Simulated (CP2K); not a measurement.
Band structure of Nb₂CuS₄ (P1, 7 atoms in the cell).

```xyz
7
Lattice="3.3929 0.0000 0.0000 -1.6964 2.9383 0.0000 0.0000 0.0000 12.7990" Properties=species:S:1:pos:R:3 pbc="T T T"
Nb     0.0051     1.8933     9.7447
Nb    -0.0659     0.0320     3.1632
Cu     0.0197     1.9751     6.8410
S      0.0282     1.9495     4.6687
S     -0.0233     0.0425     8.0991
S      0.0465     0.0376    11.1670
S     -0.0103     1.9057     1.5481
```

Level of theory: LDA (Pade form), GPW, DZVP-MOLOPT-SR-GTH basis, GTH-PADE potentials (GTH_POTENTIALS) run with CP2K 2026.2.

Settings: CUTOFF = 600 Ry; REL_CUTOFF = 50 Ry; SMEAR/METHOD = GAUSSIAN; SIGMA = 0.05 eV; KPOINTS/SCHEME = MONKHORST-PACK 5 5 2; GAMMA_CENTERED = T; XC_FUNCTIONAL = PADE; Nb/BASIS_SET = DZVP-MOLOPT-SR-GTH; Nb/POTENTIAL = GTH-PADE-q13; Cu/BASIS_SET = DZVP-MOLOPT-SR-GTH; Cu/POTENTIAL = GTH-PADE-q11; S/BASIS_SET = DZVP-MOLOPT-SR-GTH; S/POTENTIAL = GTH-PADE-q6; METHOD = GPW.

The starting cell comes from a database of computed structures (which also holds hypothetical and non-ambient phases and stackings), without a prior relaxation at this level. Its atoms were displaced at random from the sites of space group no. 156. Spin polarisation is off; with an odd number of electrons in the cell that forces a metal, and a magnetic state may lie lower. Values carry the incompleteness of an atom-centred basis.

Levels in eV from the Fermi level, bands 27 to 32:
| point | 27 | 28 | 29 | 30 | 31 | 32 |
|---|---|---|---|---|---|---|
| Γ | -1.31 | -1.07 | -0.78 | 0.12 | 1.20 | 1.58 |
| M | -1.77 | -1.76 | -1.25 | -0.41 | -0.25 | 2.15 |
| K | -2.26 | -1.88 | -1.46 | -0.15 | 0.36 | 1.43 |
| A | -1.57 | -1.28 | -1.08 | 0.71 | 1.03 | 1.58 |
| L | -1.75 | -1.71 | -1.28 | -0.42 | -0.23 | 2.16 |
| H | -2.17 | -1.96 | -1.53 | -0.14 | 0.33 | 1.42 |

Bands cross the Fermi level along this path, so the cell is metallic at this level.

Higher empty bands are left out: an atom-centred basis made for the valence describes them poorly.
